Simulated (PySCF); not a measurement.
Gas-phase reaction: BH2F + 2 ClF = BHCl2 + 2 F + HF

Computed with PySCF and rigid-rotor harmonic-oscillator thermochemistry at 1 bar. † marks an energy on the PBE0/def2-TZVP geometry and frequencies; other levels use their own. MP2 and CCSD(T) freeze the core. 6-31G* has spherical d functions here. Open shells (unrestricted): F (multiplicity 2); the rest are closed-shell singlets. Spin-orbit splitting is ignored; it lowers the true energy and changes the entropy of F. BH2F: computed as isolated molecules; such fragments, hydroxides, amides, oligomers or adducts are transient or little studied in the gas. MP2 isn't extrapolated to the basis-set limit. CCSD(T) isn't extrapolated to the basis-set limit.

HF/6-31G* gives ΔH°(298 K) = -206 kJ.

**Question.** What do MP2/def2-TZVPP†, PBE/def2-SVP, CCSD(T)/def2-TZVPP† give?

**Answer.** MP2/def2-TZVPP†: 43 kJ; PBE/def2-SVP: 112 kJ; CCSD(T)/def2-TZVPP†: 29 kJ. For scale, ΔH°(298 K) is -206 kJ at this level, 68 kJ at ωB97M-V/def2-TZVP†, and runs from -211 to 254 kJ over the 20 levels computed († marks an energy on the PBE0/def2-TZVP geometry).
